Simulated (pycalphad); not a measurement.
An equivalent pycalphad script:

```python
from pycalphad import Database, equilibrium, calculate, variables as v
import numpy as np
db = Database('COST507.tdb')
comps = ['AL', 'MN', 'VA']
phases = ['AL11MN4', 'AL12MN', 'AL4MN', 'AL6MN', 'AL8MN5_D810', 'BCC_A2', 'CBCC_A12', 'CUB_A13', 'FCC_A1', 'HCP_A3', 'LIQUID']
eq = equilibrium(db, comps, phases, {v.X('MN'): 0.589, v.T: np.arange(2200, 499, -40), v.P: 101325, v.N: 1}, output=['HM', 'SM'])
```

Source of the numbers: pycalphad with the COST 507 light-alloy database (1999); pressure 1 atm. These are 1990s assessments: newer ones move some temperatures and phases. Phase fractions are per mole of atoms. Kinetics are ignored, which matters at the lower temperatures.

Results at three of the temperatures:

```
T = 2200.00 K, P = 101325 Pa, N = 1 mol of atoms
G = -172107 J/mol, H = 68976 J/mol, S = 109.58 J/(mol K)  (SER reference)
chemical potentials (J/mol): Al -165282, Mn -176869
phase             fraction      x(Al)      x(Mn)
LIQUID              1.0000     0.4110     0.5890
```

```
T = 2120.00 K, P = 101325 Pa, N = 1 mol of atoms
G = -163401 J/mol, H = 65670 J/mol, S = 108.05 J/(mol K)  (SER reference)
chemical potentials (J/mol): Al -157695, Mn -167383
phase             fraction      x(Al)      x(Mn)
LIQUID              1.0000     0.4110     0.5890
```

```
T = 1200.00 K, P = 101325 Pa, N = 1 mol of atoms
G = -77660 J/mol, H = 9043 J/mol, S = 72.25 J/(mol K)  (SER reference)
chemical potentials (J/mol): Al -81051, Mn -75294
phase             fraction      x(Al)      x(Mn)
HCP_A3              0.9308     0.4131     0.5869
CUB_A13             0.0692     0.3834     0.6166
```

Changes of the phase set, refined by bisection:

```json
[
 {"T (K)": "1522.7", "phases above": "liquid", "phases below": "bcc + liquid"},
 {"T (K)": "1522.2", "phases above": "bcc + liquid", "phases below": "hcp + liquid"},
 {"T (K)": "1487.7", "phases above": "hcp + liquid", "phases below": "hcp"},
 {"T (K)": "1202.6", "phases above": "hcp", "phases below": "β-Mn + hcp"},
 {"T (K)": "1143.6", "phases above": "β-Mn + hcp", "phases below": "AL8MN5_D810 + β-Mn"},
 {"T (K)": "1128.2", "phases above": "AL8MN5_D810 + β-Mn", "phases below": "β-Mn"}
]
```

HCP_A3 is hcp; CUB_A13 is β-Mn. The hcp model here describes the intermediate ε phase of Al-Mn.
